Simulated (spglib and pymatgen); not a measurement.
Data:

```yaml
crystal:
  lattice:
    - [6.61262, -4.82933, 0.00000]
    - [6.61262, 4.82933, 0.00000]
    - [0.00000, 0.00000, 9.64727]
  atoms:
    - { symbol: Zr, position: [0.31042, 0.31042, 0.00000] }
    - { symbol: Zr, position: [0.68958, 0.68958, 0.00000] }
    - { symbol: Zr, position: [0.18958, 0.18958, 0.50000] }
    - { symbol: Zr, position: [0.81042, 0.81042, 0.50000] }
    - { symbol: Zr, position: [0.00000, 0.00000, 0.00000] }
    - { symbol: Zr, position: [0.50000, 0.50000, 0.50000] }
    - { symbol: Zr, position: [0.99901, 0.50099, 0.25000] }
    - { symbol: Zr, position: [0.00099, 0.49901, 0.75000] }
    - { symbol: Zr, position: [0.50099, 0.99901, 0.75000] }
    - { symbol: Zr, position: [0.49901, 0.00099, 0.25000] }
    - { symbol: Zr, position: [0.68157, 0.31843, 0.18195] }
    - { symbol: Zr, position: [0.31843, 0.68157, 0.81805] }
    - { symbol: Zr, position: [0.81843, 0.18157, 0.68195] }
    - { symbol: Zr, position: [0.18157, 0.81843, 0.31805] }
    - { symbol: Pt, position: [0.14782, 0.14416, 0.20847] }
    - { symbol: Pt, position: [0.85218, 0.85584, 0.79153] }
    - { symbol: Pt, position: [0.35218, 0.35584, 0.70847] }
    - { symbol: Pt, position: [0.64782, 0.64416, 0.29153] }
    - { symbol: Pt, position: [0.14416, 0.14782, 0.79153] }
    - { symbol: Pt, position: [0.85584, 0.85218, 0.20847] }
    - { symbol: Pt, position: [0.35584, 0.35218, 0.29153] }
    - { symbol: Pt, position: [0.64416, 0.64782, 0.70847] }
    - { symbol: Pt, position: [0.06336, 0.64454, 0.99883] }
    - { symbol: Pt, position: [0.93664, 0.35546, 0.00117] }
    - { symbol: Pt, position: [0.43664, 0.85546, 0.49883] }
    - { symbol: Pt, position: [0.56336, 0.14454, 0.50117] }
    - { symbol: Pt, position: [0.64454, 0.06336, 0.00117] }
    - { symbol: Pt, position: [0.35546, 0.93664, 0.99883] }
    - { symbol: Pt, position: [0.85546, 0.43664, 0.50117] }
    - { symbol: Pt, position: [0.14454, 0.56336, 0.49883] }
    - { symbol: Pt, position: [0.89227, 0.10773, 0.39225] }
    - { symbol: Pt, position: [0.10773, 0.89227, 0.60775] }
    - { symbol: Pt, position: [0.60773, 0.39227, 0.89225] }
    - { symbol: Pt, position: [0.39227, 0.60773, 0.10775] }
```

Question: Determine the space group and list the independent atoms.

Answer: Orthorhombic, point group mmm, Pearson symbol oS68; the primitive cell holds 34 atoms. Sites, in one of the equivalent choices of origin:

Space group Cmce (No. 64); a = 13.2252 Å, b = 9.6587 Å, c = 9.6473 Å, α = β = γ = 90.00°

| atom | site | symmetry | x | y | z |
|---|---|---|---|---|---|
| Zr | 8d | 2.. | 0.3104 | 0.0000 | 0.0000 |
| Zr | 4a | 2/m.. | 0.0000 | 0.0000 | 0.0000 |
| Zr | 8e | .2. | 0.2500 | 0.2510 | 0.2500 |
| Zr | 8f | m.. | 0.0000 | 0.3184 | 0.1820 |
| Pt | 16g | 1 | 0.1460 | 0.4982 | 0.2915 |
| Pt | 16g | 1 | 0.1460 | 0.2094 | 0.0012 |
| Pt | 8f | m.. | 0.5000 | 0.1077 | 0.1077 |

The structure is the DFT-relaxed one (GGA, GGA+U or r2SCAN) of Materials Project entry mp-1207440. By spglib and pymatgen, symprec 0.01 Å.
